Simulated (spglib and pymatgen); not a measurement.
```cif
data_As4Mo4
_chemical_formula_sum 'Mo4 As4'
_space_group_name_H-M_alt 'Pnma'
_space_group_IT_number 62
_space_group_name_Hall '-P 2ac 2n'
_cell_length_a 6.03325
_cell_length_b 3.38405
_cell_length_c 6.37543
_cell_angle_alpha 90.000
_cell_angle_beta 90.000
_cell_angle_gamma 90.000
loop_
_space_group_symop_operation_xyz
  'x, y, z'
  '-x, -y, -z'
  '-x+1/2, -y, z+1/2'
  'x+1/2, y, -z+1/2'
  'x+1/2, -y+1/2, -z+1/2'
  '-x+1/2, y+1/2, z+1/2'
  '-x, y+1/2, -z'
  'x, -y+1/2, z'
loop_
_atom_site_label
_atom_site_type_symbol
_atom_site_symmetry_multiplicity
_atom_site_Wyckoff_symbol
_atom_site_fract_x
_atom_site_fract_y
_atom_site_fract_z
_atom_site_occupancy
Mo1 Mo 4 c 0.01434 0.25000 0.81735 1
As1 As 4 c 0.18866 0.25000 0.43013 1
```

Task: How many optical modes are there at Γ, of which symmetry, and which show in IR and Raman spectra?

Result: Point group mmm, 8 atoms in the primitive cell, 24 modes. Γ = 4Ag + 2B1g + 4B2g + 2B3g + 2Au + 4B1u + 2B2u + 4B3u. Acoustic: B1u + B2u + B3u. IR active: 3B1u + B2u + 3B3u. Raman active: 4Ag + 2B1g + 4B2g + 2B3g. Silent: 2Au. (Labels as in phonopy's character tables, standard setting.)

Task: Can this crystal be polar, piezoelectric or chiral, and how many independent tensor components has it?

Result: 
| Item | Result |
|---|---|
| Point group | mmm |
| Centre of inversion | yes |
| Chiral (Sohncke) group | no |
| Spontaneous polarisation | forbidden |
| Dielectric tensor | 3 independent; non-zero ε11, ε22, ε33 |
| Piezoelectric tensor | all zero |
| Elastic tensor | 9 independent; non-zero C11, C12, C13, C22, C23, C33, C44, C55, C66 |

(Cartesian frame: a along x, b in the xy plane; Voigt indices.)

Structure: Materials Project mp-9998, relaxed with DFT. (spglib and pymatgen; tolerance 0.01 Å.)
